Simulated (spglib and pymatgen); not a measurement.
SrZrO$_{3}$ in P4/mbm

Space group P4/mbm (No. 127); a = 5.783 Å, b = 5.783 Å, c = 4.185 Å, α = 90.00°, β = 90.00°, γ = 90.00°

```
atom  site  symmetry       x       y       z
----  ----  --------  ------  ------  ------
Sr      2d      m.mm  0.0000  0.5000  0.0000
Zr      2b     4/m..  0.5000  0.5000  0.5000
O       2a     4/m..  0.0000  0.0000  0.0000
O       4h      m.2m  0.1957  0.3043  0.5000
```

**Question.** Generate every atomic position in the conventional cell.

**Answer.** 10 atoms, in fractional coordinates:

```tsv
atom	x	y	z
Sr	0.0000	0.5000	0.0000
Sr	0.5000	0.0000	0.0000
Zr	0.0000	0.0000	0.5000
Zr	0.5000	0.5000	0.5000
O	0.0000	0.0000	0.0000
O	0.5000	0.5000	0.0000
O	0.1957	0.3043	0.5000
O	0.3043	0.8043	0.5000
O	0.6957	0.1957	0.5000
O	0.8043	0.6957	0.5000
```

Structure: Materials Project mp-1020622, relaxed with DFT. (spglib and pymatgen; tolerance 0.01 Å.)
